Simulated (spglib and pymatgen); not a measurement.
# Ba2TmTaO6: a form to analyse

The cell below is in an arbitrary setting: basis, origin, orientation and order of atoms are not standard.

```cif
data_Ba2O6TaTm
_chemical_formula_sum 'Ba2 O6 Ta1 Tm1'
_space_group_name_H-M_alt 'P 1'
_space_group_IT_number 1
_cell_length_a 5.98800
_cell_length_b 8.46832
_cell_length_c 5.98800
_cell_angle_alpha 135.000
_cell_angle_beta 120.000
_cell_angle_gamma 90.000
loop_
_space_group_symop_operation_xyz
  'x, y, z'
loop_
_atom_site_label
_atom_site_type_symbol
_atom_site_fract_x
_atom_site_fract_y
_atom_site_fract_z
_atom_site_occupancy
Ba1 Ba 0.72221 0.10165 0.41367 1
Ba2 Ba 0.72221 0.60165 0.41367 1
O1 O 0.22221 0.11383 0.41367 1
O2 O 0.22221 0.11383 0.93803 1
O3 O 0.22221 0.58947 0.88931 1
O4 O 0.69785 0.58947 0.88931 1
O5 O 0.74657 0.11383 0.93803 1
O6 O 0.22221 0.58947 0.41367 1
Ta1 Ta 0.22221 0.35165 0.41367 1
Tm1 Tm 0.22221 0.85165 0.41367 1
```

Question: Reduce this cell to its standard setting and name the space group.

Answer: Cubic, point group m-3m, Pearson symbol cF40; the primitive cell holds 10 atoms. Sites, in one of the equivalent choices of origin:

Space group Fm-3m (No. 225); a = 8.468 Å, b = 8.468 Å, c = 8.468 Å, α = 90.00°, β = 90.00°, γ = 90.00°

```csv
atom,site,symmetry,x,y,z
Ba,8c,-43m,0.2500,0.2500,0.2500
Tm,4b,m-3m,0.5000,0.5000,0.5000
Ta,4a,m-3m,0.0000,0.0000,0.0000
O,24e,4m.m,0.0000,0.0000,0.2378
```

Structure: Materials Project mp-1206029, relaxed with DFT. By spglib and pymatgen, symprec 0.01 Å.
